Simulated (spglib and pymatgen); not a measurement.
A powder of Cs2NaSbI6 is cubic.

Simulated powder pattern, Cu Kα, λ = 1.54184 Å (kinematic, ideal powder, no thermal factors, no anomalous dispersion; the 18 strongest lines at most, above 1 %, up to 2θ = 90°):

```tsv
2θ (°)	I/Imax (%)
12.36	10
14.28	7.2
20.25	7.9
23.79	3.4
24.87	100
28.79	92
32.28	3.7
35.45	3.7
37.68	3.3
41.17	69
48.69	47
51.01	24
59.63	11
65.61	19
67.54	31
75.03	23
80.46	14
89.36	7.5
```

Assign Miller indices and find the cell.

Centring F, a = b = c = 12.404 Å, α = β = γ = 90.00°. Lines: 12.36° (111), 14.28° (200), 20.25° (220), 23.79° (311), 24.87° (222), 28.79° (400), 32.28° (420), 35.45° (422), 37.68° (511)+(333), 41.17° (440), 48.69° (622), 51.01° (444), 59.63° (800), 65.61° (662), 67.54° (840), 75.03° (844), 80.46° (10 2 2)+(666), 89.36° (880). The structure behind the pattern has space group Fm-3m (No. 225); the lines alone need not fix it.

Structure: Materials Project mp-1112140, relaxed with DFT. By spglib and pymatgen, symprec 0.01 Å.
